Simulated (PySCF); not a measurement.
B(CF3)(H)(Me) (C₂H₄BF₃), SMILES CBC(F)(F)F. Atoms are numbered in the order given.

```xyz
10

B      0.6838    -0.3890     0.9551
C     -0.0744    -0.1290    -0.4308
F     -1.1443     0.6904    -0.3488
F     -0.4991    -1.2570    -1.0358
F      0.8173     0.4710    -1.2649
H      1.4667    -1.3062     0.9532
C      0.3800     0.4873     2.1879
H     -0.0443     1.4755     1.9569
H      1.1948     0.5615     2.9216
H     -0.4349    -0.0752     2.6968
```

The structure is a stationary point at r2SCAN-D4/def2-SVP. This is a generated structure with no PubChem entry under its InChIKey; it may be hypothetical.

The numbers are results of PBE0/pcSseg-1 (PySCF), not measurements.

GIAO shieldings, no solvent; atoms alike by connectivity are averaged. δ = σ(ref) − σ: ¹¹B against BF3 (σ = 88.8 ppm); ¹³C against TMS (σ = 186.3 ppm); ¹⁹F against CFCl3 (σ = 167.2 ppm); ¹H against TMS (σ = 31.56 ppm), references at their B3LYP-D3(BJ)/def2-TZVP geometries, non-relativistic.

**Question.** Estimate the chemical shifts. (Estimate from the structure and the level; the computed values follow.)

**Answer.** 
| nucleus | atoms | count | δ (ppm) |
|---|---|---|---|
| ¹¹B | B1 | 1 | 66.3 |
| ¹³C | C2 | 1 | 135.9 |
| ¹³C | C7 | 1 | 16.9 |
| ¹⁹F | F3, F4, F5 | 3 | -93.5 |
| ¹H | H6 | 1 | 7.17 |
| ¹H | H8, H9, H10 | 3 | 1.69 |
